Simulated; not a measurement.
Dissociation curve of AsH, triplet. Each curve is given relative to its own lowest point near equilibrium.

```
R / Å      A      B      C
-----  -----  -----  -----
1.15   2.462  2.450  2.476
1.22   1.463  1.437  1.457
1.30   0.721  0.693  0.708
1.37   0.327  0.303  0.315
1.46   0.066  0.054  0.060
1.48   0.037  0.028  0.032
1.53   0.000  0.000  0.000
1.60   0.019  0.032  0.025
1.61   0.027  0.042  0.034
1.69   0.131  0.159  0.143
1.78   0.308  0.349  0.323
1.90   0.603  0.653  0.615
2.08   1.097  1.141  1.083
2.32   1.738  1.729  1.645
2.52   2.179  2.109  2.006
2.74   2.510  2.397  2.275
3.02   2.742  2.602  2.465
3.42   2.876  2.718  2.570
3.79   2.918  2.754  2.603
4.14   2.933  2.766  2.615
4.58   2.940  2.772  2.620
5.30   2.944  2.774  2.621
6.25   2.944  2.775  2.622
```

Energies in eV.

Problem. Match the curves with the methods FIC MRCISD+Q on CASSCF(6,5)/cc-pVTZ, cores with 3d frozen; SC NEVPT2 on CASSCF(6,5)/cc-pVTZ, cores with 3d frozen; the program with unrestricted PBE/cc-pVTZ.

Solution. A is UKS-PBE; B is MRCISD+Q; C is NEVPT2.

The unrestricted determinant behind UKS-PBE is spin-contaminated at 2.52 to 6.25 Å (<S²> up to 3.0, against 2.00 for a pure triplet).
